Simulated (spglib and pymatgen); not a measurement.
**Ce(BRu)₂: one structure**

Ce(BRu)₂: orthorhombic, a = 6.5445 Å, b = 8.9967 Å, c = 9.9955 Å, α = 90.00°, β = 90.00°, γ = 90.00°.

Give the spacings of the planes (3 -1 -2) and (-1 1 3) and the angle between them.

d(3 -1 -2) = 1.952 Å, d(-1 1 3) = 2.820 Å, angle between normals 141.6°; both lie in the zone [-1 -7 2].

Compute d for (-2 3 3) and (2 -1 0) and their interplanar angle.

d(-2 3 3) = 1.842 Å, d(2 -1 0) = 3.075 Å, angle between normals 137.6°; both lie in the zone [3 6 -4].

Give the spacings of the planes (-1 1 1) and (-2 1 3) and the angle between them.

d(-1 1 1) = 4.677 Å, d(-2 1 3) = 2.260 Å, angle between normals 19.7°; both lie in the zone [211].

Coordinates from mp-15588 of the Materials Project (computed, not measured). Worked out with spglib and pymatgen to 0.01 Å.
